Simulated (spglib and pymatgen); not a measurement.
# SiO₂ in I-42d

Space group I-42d (No. 122); a = b = 4.955 Å, c = 7.311 Å, α = β = γ = 90.00°

```tsv
atom	site	symmetry	x	y	z
Si	4a	-4..	0.0000	0.0000	0.0000
O	8d	.2.	0.0968	0.2500	0.1250
```

Question: Do the factor-group analysis of the Γ-point phonons.

Answer: Point group -42m, 6 atoms in the primitive cell, 18 modes. Γ = A1 + 2A2 + 2B1 + 3B2 + 5E. Acoustic: B2 + E. IR active: 2B2 + 4E. Raman active: A1 + 2B1 + 2B2 + 4E. Silent: 2A2. (Labels as in phonopy's character tables, standard setting.)

The structure is the DFT-relaxed one (GGA, GGA+U or r2SCAN) of Materials Project entry mp-546794. Worked out with spglib and pymatgen to 0.01 Å.
